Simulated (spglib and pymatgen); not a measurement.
**Rb₃TmF₆: a form to analyse**

Space group Fm-3m (No. 225); a = b = c = 9.459 Å, α = β = γ = 90.00°

| atom | site | symmetry | x | y | z |
|---|---|---|---|---|---|
| Rb | 8c | -43m | 0.2500 | 0.2500 | 0.2500 |
| Rb | 4b | m-3m | 0.5000 | 0.5000 | 0.5000 |
| Tm | 4a | m-3m | 0.0000 | 0.0000 | 0.0000 |
| F | 24e | 4m.m | 0.0000 | 0.0000 | 0.2235 |

Problem. Treat the ions as point charges Rb +1, Tm +3, F -1: what are the Madelung potentials and the lattice sum per formula unit?

Solution. Ewald energy -87.14 eV per Rb3TmF6 (-8408 kJ/mol). Potentials: Rb (8c) -8.14 V, Rb (4b) -10.92 V, Tm (4a) -27.65 V, F (24e) 10.69 V (zero of potential: the cell average). This is the point-charge term alone, without repulsion, polarisation or covalency.

Structure: Materials Project mp-1205998, relaxed with DFT. Worked out with spglib and pymatgen to 0.01 Å.
